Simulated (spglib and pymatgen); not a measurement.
Cs3Li2Cl5: one structure

An unreduced description of a crystal follows.

```
CELL_PARAMETERS angstrom
     -0.51835   -10.02316    -2.40421
     -8.54389    -1.73479     9.38839
     -2.52130    -6.28579    -2.57665
ATOMIC_POSITIONS crystal
  Cl 0.73965 0.93511 0.85710
  Cl 0.78117 0.97663 0.29482
  Cl 0.45934 0.21169 0.05756
  Cl 0.94770 0.70005 0.32502
  Cl 0.20716 0.45587 0.68620
  Cs 0.45664 0.20671 0.56572
  Cs 0.95496 0.70503 0.81824
  Cs 0.22223 0.45587 0.16893
  Li 0.09341 0.89105 0.12707
  Li 0.22305 0.02069 0.43261
```

Q: Determine the space group and list the independent atoms.

A: Monoclinic, point group m, Pearson symbol mS20; the primitive cell holds 10 atoms. Sites, in one of the equivalent choices of origin:

Space group Cm (No. 8); a = 7.2462 Å, b = 24.5773 Å, c = 4.2438 Å, α = γ = 90.00°, β = 125.82°

```csv
atom,site,symmetry,x,y,z
Cs,4b,1,0.4911,0.1246,0.7502
Cs,2a,m,0.4977,0.5000,0.2667
Li,4b,1,0.4508,0.2824,0.7026
Cl,4b,1,0.0525,0.2604,0.3048
Cl,4b,1,0.4941,0.3779,0.7479
Cl,2a,m,0.4955,0.0000,0.2516
```

Structure: Materials Project mp-570756, relaxed with DFT. Analysis: spglib and pymatgen, 0.01 Å.
